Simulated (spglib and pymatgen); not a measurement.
Na$_{2}$ZnSe$_{2}$: orthorhombic, a = 6.6050 Å, b = 11.7151 Å, c = 6.0841 Å, α = 90.00°, β = 90.00°, γ = 90.00°.

**Question.** Give the spacings of the planes (3 -1 -1) and (3 -2 2) and the angle between them.

**Answer.** d(3 -1 -1) = 2.039 Å, d(3 -2 2) = 1.706 Å, angle between normals 54.5°; both lie in the zone [-4 -9 -3].

**Question.** Compute d for (2 2 -1) and (1 3 -1) and their interplanar angle.

**Answer.** d(2 2 -1) = 2.601 Å, d(1 3 -1) = 2.942 Å, angle between normals 26.9°; both lie in the zone [114].

**Question.** Compute d for (011) and (321) and their interplanar angle.

**Answer.** d(011) = 5.399 Å, d(321) = 1.952 Å, angle between normals 64.0°; both lie in the zone [-1 3 -3].

Coordinates from mp-1021465 of the Materials Project (computed, not measured). By spglib and pymatgen, symprec 0.01 Å.
